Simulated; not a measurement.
Gas-phase reaction in SMILES: c1n[nH]cc1 -> n1[nH][c]cc1 + H atom (the C-H bond breaks)

Property: bond dissociation energy (electronic), in kcal/mol. Set-up: six Cartesian d functions in 6-31G* and its kin unless marked 5d; 6-311+G** with 5d; spin-orbit terms left out; UHF or UKS for open shells; LANL2DZ all-electron up to Ne; no dispersion term unless named; non-relativistic. Ab initio and DFT rows: single points at B3LYP-D3(BJ) geometries.

```json
[
 {"level": "B3LYP/STO-3G", "program": "unnamed code", "bond dissociation energy (electronic) (kcal/mol)": "146.8"},
 {"level": "B3LYP/3-21G", "program": "unnamed code", "bond dissociation energy (electronic) (kcal/mol)": "126.4"},
 {"level": "B3LYP/LANL2DZ", "program": "unnamed code", "bond dissociation energy (electronic) (kcal/mol)": "127.2"},
 {"level": "B3LYP/6-31G", "program": "unnamed code", "bond dissociation energy (electronic) (kcal/mol)": "126.5"},
 {"level": "B3LYP/6-31G*", "program": "unnamed code", "bond dissociation energy (electronic) (kcal/mol)": "124.4"},
 {"level": "B3LYP/6-31+G*", "program": "unnamed code", "bond dissociation energy (electronic) (kcal/mol)": "124.3"},
 {"level": "B3LYP/6-31G**", "program": "unnamed code", "bond dissociation energy (electronic) (kcal/mol)": "125.4"},
 {"level": "B3LYP/def2-SVP", "program": "unnamed code", "bond dissociation energy (electronic) (kcal/mol)": "124.2"},
 {"level": "B3LYP/cc-pVDZ", "program": "unnamed code", "bond dissociation energy (electronic) (kcal/mol)": "123.3"},
 {"level": "B3LYP/6-311+G**", "program": "unnamed code", "bond dissociation energy (electronic) (kcal/mol)": "124.6"},
 {"level": "B3LYP/def2-TZVPD", "program": "unnamed code", "bond dissociation energy (electronic) (kcal/mol)": "124.6"}
]
```

No value to compare with is used here. The 10 habitual levels span 123.3 (B3LYP/cc-pVDZ) to 146.8 kcal/mol (B3LYP/STO-3G); B3LYP/def2-TZVPD gives 124.6.

The sets are all those run for this method; left out are runs that failed, that the program found above a lower state of the same kind, or whose <S^2> lies over 0.5 above the pure value.
